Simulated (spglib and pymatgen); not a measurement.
This cell was written in a non-standard basis with a shifted origin.

```
CELL_PARAMETERS angstrom
      9.42743     0.00000     0.00000
      0.67486    -5.35587    14.60618
     -5.38858     0.00000   -14.60618
ATOMIC_POSITIONS crystal
  Na 0.18187 0.44466 0.01654
  Na 0.34937 0.73186 0.73014
  Na 0.08687 0.98546 0.92094
  Na 0.31767 0.98546 0.69374
  Na 0.27687 0.90386 0.11214
  Na 0.01437 0.15746 0.30294
  Na 0.86357 0.30806 0.62994
  Na 0.04607 0.90386 0.33934
  Na 0.50017 0.58126 0.40314
  Na 0.80157 0.73186 0.37734
  Na 0.56217 0.15746 0.65574
  Na 0.68187 0.44466 0.51654
  S  0.96357 0.56946 0.15644
  S  0.40017 0.31986 0.87664
  S  0.02497 0.56946 0.62624
  S  0.38537 0.35166 0.67354
  S  0.97837 0.53766 0.35954
  S  0.59817 0.98746 0.16224
  S  0.33877 0.31986 0.40684
  S  0.49017 0.17546 0.06724
  S  0.10437 0.17546 0.92744
  S  0.25937 0.71386 0.10564
  S  0.80837 0.98746 0.45644
  S  0.87357 0.71386 0.96584
  S  0.55537 0.90186 0.57664
  S  0.76557 0.90186 0.87084
  Sn 0.79767 0.26726 0.20324
  Sn 0.88867 0.26726 0.97504
  Sn 0.56607 0.62206 0.82984
  Sn 0.47507 0.62206 0.05804
```

Problem. What is the symmetry of this crystal? Give space group, standard cell and sites.

Solution. Monoclinic, point group 2/m, Pearson symbol mS60; the primitive cell holds 30 atoms. Sites, in one of the equivalent choices of origin:

Space group C2/c (No. 15); a = 9.4274 Å, b = 10.7117 Å, c = 15.1543 Å, α = 90.00°, β = 105.46°, γ = 90.00°

```json
[
 {"atom": "Na", "site": "8f", "symmetry": "1", "x": "0.0975", "y": "0.1436", "z": "0.5736"},
 {"atom": "Na", "site": "8f", "symmetry": "1", "x": "0.2710", "y": "0.2296", "z": "0.1364"},
 {"atom": "Na", "site": "4e", "symmetry": "2", "x": "0.0000", "y": "0.4317", "z": "0.2500"},
 {"atom": "Na", "site": "4b", "symmetry": "-1", "x": "0.0000", "y": "0.5000", "z": "0.0000"},
 {"atom": "Sn", "site": "8f", "symmetry": "1", "x": "0.1596", "y": "0.0887", "z": "0.3641"},
 {"atom": "S", "site": "8f", "symmetry": "1", "x": "0.0420", "y": "0.2714", "z": "0.3971"},
 {"atom": "S", "site": "8f", "symmetry": "1", "x": "0.2958", "y": "0.4376", "z": "0.0151"},
 {"atom": "S", "site": "8f", "symmetry": "1", "x": "0.3770", "y": "0.1346", "z": "0.3199"},
 {"atom": "S", "site": "4e", "symmetry": "2", "x": "0.0000", "y": "0.0465", "z": "0.7500"}
]
```

Structure: Materials Project mp-4907, relaxed with DFT. Analysis: spglib and pymatgen, 0.01 Å.
